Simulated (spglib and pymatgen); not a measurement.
Simulated powder pattern, Cu Kα, λ = 1.54184 Å (kinematic, ideal powder, no thermal factors, no anomalous dispersion; the 14 strongest lines at most, above 1 %, up to 2θ = 90°):

| 2θ (°) | I/Imax (%) |
|---|---|
| 18.89 | 20 |
| 20.68 | 39 |
| 21.56 | 24 |
| 32.96 | 95 |
| 33.06 | 39 |
| 36.72 | 50 |
| 36.75 | 80 |
| 39.22 | 100 |
| 39.31 | 60 |
| 39.78 | 35 |
| 61.37 | 22 |
| 63.20 | 24 |
| 67.54 | 24 |
| 69.12 | 21 |

Task: Which structure gives this pattern?
(A) Tb2AlFe3, R-3m, hexagonal axes (No. 166), a = b = 5.2314 Å, c = 12.7277 Å, α = β = 90.00°, γ = 120.00°
(B) Tb3Fe2Si7, Amm2 (No. 38), a = 4.0952 Å, b = 4.0405 Å, c = 24.5690 Å, α = β = γ = 90.00°
(C) TbAlFe, Amm2 (No. 38), a = 8.5920 Å, b = 5.4197 Å, c = 9.4244 Å, α = β = γ = 90.00°
(D) TbAlCu4, P-6m2 (No. 187), a = b = 5.1831 Å, c = 4.0348 Å, α = β = 90.00°, γ = 120.00°

Result: C, TbAlFe, Amm2 (No. 38), a = 8.5920 Å, b = 5.4197 Å, c = 9.4244 Å, α = β = γ = 90.00°

Other candidates: TbAlCu4, DFT-relaxed, Materials Project mp-1217579; Tb2AlFe3, DFT-relaxed, Materials Project mp-1217696; Tb3Fe2Si7, DFT-relaxed, Materials Project mp-1208504.

Coordinates from mp-1217598 of the Materials Project (computed, not measured). Analysis: spglib and pymatgen, 0.01 Å.
